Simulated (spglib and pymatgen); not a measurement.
## LuInAu in P-62m

Space group P-62m (No. 189); a = b = 7.573 Å, c = 3.948 Å, α = β = 90.00°, γ = 120.00°

```csv
atom,site,symmetry,x,y,z
Lu,3g,m2m,0.5958,0.5958,0.5000
In,3f,m2m,0.2618,0.2618,0.0000
Au,2c,-6..,0.3333,0.6667,0.0000
Au,1b,-62m,0.0000,0.0000,0.5000
```

Question: How many optical modes are there at Γ, of which symmetry, and which show in IR and Raman spectra?

Answer: Point group -6m2, 9 atoms in the primitive cell, 27 modes. Γ = 2A1' + 2A2' + 7E' + A1'' + 4A2'' + 2E''. Acoustic: E' + A2''. IR active: 6E' + 3A2''. Raman active: 2A1' + 6E' + 2E''. Silent: 2A2' + A1''. (Labels as in phonopy's character tables, standard setting.)

Question: State what symmetry allows for the dielectric, piezoelectric and elastic tensors.

Answer: Point group: -6m2
Centre of inversion: no
Chiral (Sohncke) group: no
Spontaneous polarisation: forbidden
Dielectric tensor: 2 independent; non-zero ε11, ε22, ε33
Piezoelectric tensor: 1 independent; non-zero d11, d12, d26
Elastic tensor: 5 independent; non-zero C11, C12, C13, C22, C23, C33, C44, C55, C66

(Cartesian frame: a along x, b in the xy plane; Voigt indices.)

Coordinates from mp-1091370 of the Materials Project (computed, not measured). Worked out with spglib and pymatgen to 0.01 Å.
